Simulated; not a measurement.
Calculation: PBE-D3(BJ)/def2-SVP. No frequencies were computed at this level.

Input for the program:
```yaml
crystal:
  periodic: [false, false, false]
  atoms:
    - { symbol: N, position_ang: [-2.998056, -3.337339, -0.394343] }
    - { symbol: C, position_ang: [-2.20348, -2.516566, -0.294397] }
    - { symbol: C, position_ang: [-1.226673, -1.502476, -0.170935] }
    - { symbol: C, position_ang: [-1.637211, -0.160846, -0.100421] }
    - { symbol: C, position_ang: [-0.727578, 0.872915, 0.020758] }
    - { symbol: Si, position_ang: [-1.2565, 2.684515, 0.117395] }
    - { symbol: C, position_ang: [0.618928, 0.512272, 0.069193] }
    - { symbol: S, position_ang: [1.962259, 1.603771, 0.217996] }
    - { symbol: C, position_ang: [3.079117, 0.277704, 0.187076] }
    - { symbol: C, position_ang: [2.482524, -0.925201, 0.071258] }
    - { symbol: C, position_ang: [1.059934, -0.825879, 0.000586] }
    - { symbol: C, position_ang: [0.117667, -1.842978, -0.121204] }
    - { symbol: H, position_ang: [-2.693972, 0.058886, -0.142811] }
    - { symbol: H, position_ang: [-0.779018, 3.231339, 1.388106] }
    - { symbol: H, position_ang: [-0.648397, 3.397211, -1.006878] }
    - { symbol: H, position_ang: [-2.71539, 2.718303, 0.040175] }
    - { symbol: H, position_ang: [4.127786, 0.491464, 0.259041] }
    - { symbol: H, position_ang: [3.010639, -1.861096, 0.035237] }
    - { symbol: H, position_ang: [0.427421, -2.876002, -0.175833] }
basis:
  gaussian: { orbitals: def2-svp }
hamiltonian:
  xc: pbe
  dispersion: d3bj
relax:
  max_steps: 150
```

Output:

```
Functional definition: PBE
2401 factors; their error is unknown
mean field evaluation 1: about -29591.2046 eV, gradient 8.9e1 eV
mean field evaluation 2: about -29496.4718 eV, gradient 1.9e2 eV
mean field evaluation 4: about -29609.2755 eV, gradient 3.8e1 eV
mean field evaluation 8: about -29613.2418 eV, gradient 7.3e-1 eV
mean field evaluation 16: about -29613.0792 eV, gradient 2.0e-2 eV
mean field -29613.07921221 eV, -1088.2605885825 hartree, gradient 3.6e-5 eV, S^2 0.000000; 0 other end points of the search recorded, 0 dependent functions left out
reference -29613.07925697 eV, -1088.2605902276 hartree; 49, 49 occupied and 162, 162 virtual orbitals, 2401 factors
relax step   1: F+E_penalty+E_count = -29613.81024497 eV  Δ(F+E_penalty+E_count) = +0.000e0 eV  max|allowed force component| = 2.444e0 eV/Å  Δτ_max = 0.0000 Å  (36 SCF iters, accepted)
these checks for a lower state are left out or cut short: starts, cluster_reference, orbital_swaps, neighbouring_geometries, increment
2401 factors; their error is unknown
mean field -29613.30050765 eV, -1088.2687210402 hartree, gradient 1.7e-5 eV, S^2 0.000000; 0 other end points of the search recorded, 0 dependent functions left out
reference -29613.30055297 eV, -1088.2687227057 hartree; 49, 49 occupied and 162, 162 virtual orbitals, 2401 factors
relax step   2: F+E_penalty+E_count = -29614.02533990 eV  Δ(F+E_penalty+E_count) = -2.151e-1 eV  max|allowed force component| = 2.720e-1 eV/Å  Δτ_max = 0.0639 Å  (36 SCF iters, accepted)
these checks for a lower state are left out or cut short: starts, cluster_reference, orbital_swaps, neighbouring_geometries, increment
2401 factors; their error is unknown
mean field evaluation 32: about -29613.4783 eV, gradient 1.3e0 eV
mean field -29613.31661363 eV, -1088.2693129239 hartree, gradient 1.8e-5 eV, S^2 0.000000; 0 other end points of the search recorded, 0 dependent functions left out
reference -29613.31665913 eV, -1088.2693145962 hartree; 49, 49 occupied and 162, 162 virtual orbitals, 2401 factors
relax step   3: F+E_penalty+E_count = -29614.03970211 eV  Δ(F+E_penalty+E_count) = -1.436e-2 eV  max|allowed force component| = 6.005e-2 eV/Å  Δτ_max = 0.0195 Å  (37 SCF iters, accepted)
these checks for a lower state are left out or cut short: starts, cluster_reference, orbital_swaps, neighbouring_geometries, increment
2401 factors; their error is unknown
mean field -29613.31707426 eV, -1088.2693298518 hartree, gradient 1.8e-5 eV, S^2 0.000000; 0 other end points of the search recorded, 0 dependent functions left out
reference -29613.31711979 eV, -1088.2693315248 hartree; 49, 49 occupied and 162, 162 virtual orbitals, 2401 factors
relax step   4: F+E_penalty+E_count = -29614.04000923 eV  Δ(F+E_penalty+E_count) = -3.071e-4 eV  max|allowed force component| = 2.178e-2 eV/Å  Δτ_max = 0.0072 Å  (37 SCF iters, accepted)
these checks for a lower state are left out or cut short: starts, cluster_reference, orbital_swaps, neighbouring_geometries, increment
2401 factors; their error is unknown
mean field -29613.31730692 eV, -1088.2693384018 hartree, gradient 1.8e-5 eV, S^2 0.000000; 0 other end points of the search recorded, 0 dependent functions left out
reference -29613.31735245 eV, -1088.2693400752 hartree; 49, 49 occupied and 162, 162 virtual orbitals, 2401 factors
relax step   5: F+E_penalty+E_count = -29614.04014715 eV  Δ(F+E_penalty+E_count) = -1.379e-4 eV  max|allowed force component| = 1.265e-2 eV/Å  Δτ_max = 0.0145 Å  (37 SCF iters, accepted)
these checks for a lower state are left out or cut short: starts, cluster_reference, orbital_swaps, neighbouring_geometries, increment
2401 factors; their error is unknown
mean field -29613.31738782 eV, -1088.2693413749 hartree, gradient 1.7e-5 eV, S^2 0.000000; 0 other end points of the search recorded, 0 dependent functions left out
reference -29613.31743337 eV, -1088.2693430487 hartree; 49, 49 occupied and 162, 162 virtual orbitals, 2401 factors
relax step   6: F+E_penalty+E_count = -29614.04015751 eV  Δ(F+E_penalty+E_count) = -1.036e-5 eV  max|allowed force component| = 8.366e-3 eV/Å  Δτ_max = 0.0030 Å  (26 SCF iters, accepted)
2401 factors; their error is unknown
mean field evaluation 64: about -29610.6706 eV, gradient 3.3e1 eV
mean field -29613.31738782 eV, -1088.2693413749 hartree, gradient 1.7e-5 eV, S^2 0.000000; 1 other end points of the search recorded, 0 dependent functions left out
reference -29613.31743337 eV, -1088.2693430488 hartree; 49, 49 occupied and 162, 162 virtual orbitals, 2401 factors
Total energy: -29614.04020306 eV, -1088.2959043449 hartree
Atom 0 at    -3.052102    -3.381381    -0.400453 Å, force    -0.004634    -0.002483    -0.000485 eV/Å
Atom 1 at    -2.236052    -2.543144    -0.297984 Å, force     0.005364     0.002552     0.000566 eV/Å
Atom 2 at    -1.243615    -1.515273    -0.172736 Å, force    -0.001855     0.000073    -0.000249 eV/Å
Atom 3 at    -1.651255    -0.151384    -0.100545 Å, force    -0.000235    -0.002199    -0.000045 eV/Å
Atom 4 at    -0.719733     0.889621     0.022321 Å, force    -0.002035    -0.000863     0.000028 eV/Å
Atom 5 at    -1.285593     2.691632     0.116304 Å, force     0.003646     0.008366     0.000554 eV/Å
Atom 6 at     0.646106     0.520329     0.071215 Å, force     0.003643     0.004970     0.001450 eV/Å
Atom 7 at     2.010035     1.607990     0.221166 Å, force    -0.000431    -0.004822    -0.002121 eV/Å
Atom 8 at     3.134441     0.272307     0.189534 Å, force    -0.003106     0.003791     0.002183 eV/Å
Atom 9 at     2.520453    -0.948640     0.071810 Å, force     0.002806    -0.000762    -0.001655 eV/Å
Atom 10 at     1.085484    -0.840002     0.000998 Å, force    -0.003003     0.000607     0.000514 eV/Å
Atom 11 at     0.119176    -1.858500    -0.122198 Å, force     0.001043    -0.001682    -0.000061 eV/Å
Atom 12 at    -2.727030     0.074326    -0.143524 Å, force    -0.000248     0.000236    -0.000129 eV/Å
Atom 13 at    -0.823119     3.312200     1.406404 Å, force    -0.001060    -0.002704     0.002867 eV/Å
Atom 14 at    -0.690873     3.480143    -1.018556 Å, force    -0.000724    -0.002216    -0.003249 eV/Å
Atom 15 at    -2.784469     2.724053     0.036789 Å, force     0.001002    -0.002448    -0.000054 eV/Å
Atom 16 at     4.209214     0.480871     0.262486 Å, force     0.000296     0.000563     0.000208 eV/Å
Atom 17 at     3.064700    -1.901919     0.035540 Å, force    -0.001248    -0.001143    -0.000398 eV/Å
Atom 18 at     0.424233    -2.913232    -0.178572 Å, force     0.000779     0.000164     0.000074 eV/Å
Dipole moment:     0.813457     0.502699     0.079186 e Å
```

Cost: around 70 core-seconds (rough).
